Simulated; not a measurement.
The compound is NbI2 (1T sheet).

The cell holds 3 atoms: 1 Nb and 2 I. Cell: a = 3.685 Å, b = 3.685 Å, c = 30.818 Å, α = 90.0°, β = 90.0°, γ = 120.0°. Vacuum lies along c.

```xyz
3
Lattice="0.0000 2.6054 2.6054 2.6054 -2.6054 0.0000 17.7930 17.7930 -17.7930" Properties=species:S:1:pos:R:3
Nb    5.6318    5.6318   -5.6318
I     8.4794    5.8740   -5.8740
I     5.3896    5.3896   -2.7842
```

The structure was relaxed with PBE. The structure was generated from a model, not taken from a measurement. The runs that relaxed it are not among those shown. The program's search for lower electronic states was switched off, so nothing shows that the state found is the lowest. Spin-orbit coupling is left out unless a run names it. PAW set soft_2, made with PBE.

A constrained-RPA run (non-magnetic PBE; Nb t2g, bands v2 to c1, 6×6×1 mesh, medium accuracy) builds 3 functions on bands 3.0 eV wide, with 3.0 electrons in the window. The bare on-site interaction is 8.8 eV and the bare J 0.30 eV.

Question: What U and J survive the screening?

On the Nb t2g shell, U = 2.35 eV (27 % of the bare value), U′ = 1.90 eV, J = 0.20 eV.

The parent state is non-magnetic and the interaction static (zero frequency); U depends on the window and the orbitals, so it belongs to this model alone.

The run (SCF and constrained RPA, PBE, NbI2, 3 atoms, k-mesh 6×6×1, cutoff 420 eV, screening k-mesh 6×6×1) took 83 s on 8 threads of Intel Xeon Platinum 8375C at 2.90GHz (Ice Lake), shared host.

[Paths, hosts, dates, memory and timing lines, banners, echoed tables and standing remarks are left out of the program output.]

[Logs are printed without paths, hosts, clocks, repeated set-up lines and the standing remarks that a program may print on its own settings, such as how far it seeks lower states.]

[Runs of the session that timed out or met a known fault of the program may be left out.]

[Hosts, paths, dates, database ids (printed as entryN), source tags and the programs' standing remarks are cut or masked in the printed files.]
